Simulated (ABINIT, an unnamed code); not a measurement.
An input for ABINIT 10.8.3 (Ga2O3 (C2/m)):

```
acell 3*1.0 Angstrom
rprim 
  6.107000000000 -1.518550000000 0.000000000000
  6.107000000000 1.518550000000 0.000000000000
  -1.385988895900 0.000000000000 5.630008738000
ntypat 2
znucl 31 8
natom 10
typat 1 1 1 1 2 2 2 2 2 2
xred 
  0.090500000000 0.090500000000 0.794600000000
  0.909500000000 0.909500000000 0.205400000000
  0.658660000000 0.658660000000 0.314020000000
  0.341340000000 0.341340000000 0.685980000000
  0.164500000000 0.164500000000 0.109800000000
  0.835500000000 0.835500000000 0.890200000000
  0.173300000000 0.173300000000 0.563200000000
  0.826700000000 0.826700000000 0.436800000000
  0.495900000000 0.495900000000 0.256600000000
  0.504100000000 0.504100000000 0.743400000000
pp_dirpath "pseudos"
pseudos "Ga.upf, O.upf"
ecut 45
ngkpt 4 4 2
nshiftk 1
shiftk 0 0 0
kptopt 1
chksymbreak 0
istwfk *1
occopt 1
irdwfk 1
optdriver 3
nband 116
ecuteps 3.6
inclvkb 2
awtr 1
symchi 1
indata_prefix "in"
outdata_prefix "out"
tmpdata_prefix "tmp"
```

```sh
OMP_NUM_THREADS=1 mpirun -n 4 abinit run.abi > log
```

**Question.** Estimate wall time and host memory on 4 MPI ranks of Arm Neoverse V2, shared host.

It took 8 min; on shared hardware allow 4 min to 16 min. Peak host memory was 7.1 GiB.

[Paths, hosts, dates, memory and timing lines, banners, echoed tables and standing remarks are left out of the program output.]

[Logs are printed without paths, hosts, clocks, repeated set-up lines and the standing remarks that a program may print on its own settings, such as how far it seeks lower states.]

[Runs of the session that timed out or met a known fault of the program may be left out.]

[Hosts, paths, dates, database ids (printed as entryN), source tags and the programs' standing remarks are cut or masked in the printed files.]

[G0W0 gaps are taken among the corrected bands and points alone; a level outside them can change the order at an edge.]

[Where the unnamed code stands beside ABINIT at settings called matched, ABINIT's density can come from a denser mesh and the files from another edition; pairs whose starting gaps differed by over 0.03 eV were left out, so agreement reads better than it is.]
